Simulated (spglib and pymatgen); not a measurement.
Simulated powder pattern, Cu Kα, λ = 1.54184 Å (kinematic, ideal powder, no thermal factors, no anomalous dispersion; the 14 strongest lines at most, above 1 %, up to 2θ = 90°):

| 2θ (°) | I/Imax (%) |
|---|---|
| 21.93 | 22 |
| 36.20 | 74 |
| 42.73 | 100 |
| 44.73 | 11 |
| 52.12 | 1.9 |
| 57.21 | 6.5 |
| 65.11 | 28 |
| 69.60 | 31 |
| 76.83 | 22 |
| 81.05 | 5.4 |
| 88.00 | 13 |

Which structure gives this pattern?
A. HfS2, P-3m1 (No. 164), a = b = 3.6397 Å, c = 6.0556 Å, α = β = 90.00°, γ = 120.00°
B. HfFe2, Fd-3m, origin choice 1 (No. 227), a = b = c = 7.0188 Å, α = β = γ = 90.00°
C. FeCo, Pm-3m (No. 221), a = b = c = 2.8390 Å, α = β = γ = 90.00°
D. HfFe2, P6₃/mmc (No. 194), a = b = 4.9758 Å, c = 8.0908 Å, α = β = 90.00°, γ = 120.00°

B, HfFe2, Fd-3m, origin choice 1 (No. 227), a = b = c = 7.0188 Å, α = β = γ = 90.00°

Other candidates: FeCo, DFT-relaxed, Materials Project mp-2090; HfFe2, DFT-relaxed, Materials Project mp-956096; HfS2, DFT-relaxed, Materials Project mp-985829.

Coordinates from mp-333 of the Materials Project (computed, not measured). By spglib and pymatgen, symprec 0.01 Å.
